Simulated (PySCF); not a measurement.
C4H9FO, SMILES [C@H](F)(CO)CC. Coordinates come from a PBE-D3(BJ)/def2-SVP optimisation. The values are those of a single conformer.

All values below come from PBE-D3(BJ)/def2-SVP (PySCF).

Harmonic wavenumbers (cm⁻¹): 99, 125, 202, 238, 246, 321, 415, 464, 514, 753, 819, 935, 960, 1025, 1052, 1093, 1098, 1119, 1178, 1238, 1274, 1293, 1339, 1346, 1363, 1365, 1402, 1418, 1431, 1434, 2903, 2926, 2971, 2973, 3021, 3027, 3058, 3073, 3698. Rotational constants (GHz): 5.080, 2.294, 1.712; symmetry number 1.

Work out the zero-point energy and the ideal-gas rigid-rotor harmonic-oscillator thermochemistry at 298.15 K and 1 atm.

ZPE = ½ Σ hcν = ½ × 55211 cm⁻¹ = 330.23 kJ/mol. H − E(el) = 352.34 kJ/mol. Entropy in J/(mol K): translation 165.16, rotation 113.72, vibration 71.43, total 350.30. G − E(el) = 247.90 kJ/mol. Cp = 117.87 J/(mol K). Modes under 150 cm⁻¹ make the vibrational entropy uncertain.
